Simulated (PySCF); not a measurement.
dichlorodifluoromethane (CCl₂F₂), SMILES ClC(F)(Cl)F. Heavy atoms are numbered as in [F:1][C:2]([F:3])([Cl:4])[Cl:5].

Geometry optimised at PBE-D3(BJ)/def2-SVP.

Method: PBE/def2-TZVP (PySCF).

ESP charges are fitted to the potential on shells at 1.4 to 2.0 van der Waals radii. Atomic charges (e), one atom of each kind:

```tsv
atom	IAO	meta-Löwdin	Löwdin	ESP fit
F1	-0.23	-0.22	…	0.04
C2	0.50	0.51	…	-0.18
Cl4	-0.02	-0.04	…	0.05
```

**Question.** Some entries are withheld; supply them. (An estimate is asked for; the answer gives what the named calculation found.)

**Answer.** 
- F1, Löwdin: 0.22
- C2, Löwdin: -1.14
- Cl4, Löwdin: 0.35

Computed Mayer and Wiberg (Löwdin basis) orders of the bonds:
```
bond    Mayer  Wiberg
------  -----  ------
F1–C2    1.18    1.85
C2–F3    1.18    1.85
C2–Cl4   1.17    1.70
C2–Cl5   1.17    1.70
```
